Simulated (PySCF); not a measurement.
Gas-phase reaction: 2 H3SiSiCl3 ⇌ 2 SiHCl2 + 2 SiHCl + H2

Computed with PySCF (xtb for GFN2) and rigid-rotor harmonic-oscillator thermochemistry at 1 bar. † marks an energy on the PBE0/def2-TZVP geometry and frequencies; other levels use their own. Open shells (unrestricted): SiHCl2 (multiplicity 2); the rest are closed-shell singlets. GFN2 has no spin-polarisation term. H3SiSiCl3, SiHCl2, SiHCl: computed as isolated molecules; such fragments, hydroxides, amides, oligomers or adducts are transient or little studied in the gas.

ωB97M-V/def2-TZVP† gives ΔH°(298 K) = 714 kJ.

Question: What do PBE0/def2-QZVP†, BLYP/def2-TZVP†, GFN2-xTB give?

Answer: PBE0/def2-QZVP†: 709 kJ; BLYP/def2-TZVP†: 598 kJ; GFN2-xTB: 623 kJ. For scale, ΔH°(298 K) is 714 kJ at this level, 756 kJ at ωB97X-V/def2-TZVP†, and runs from 598 to 791 kJ over the 19 levels computed.
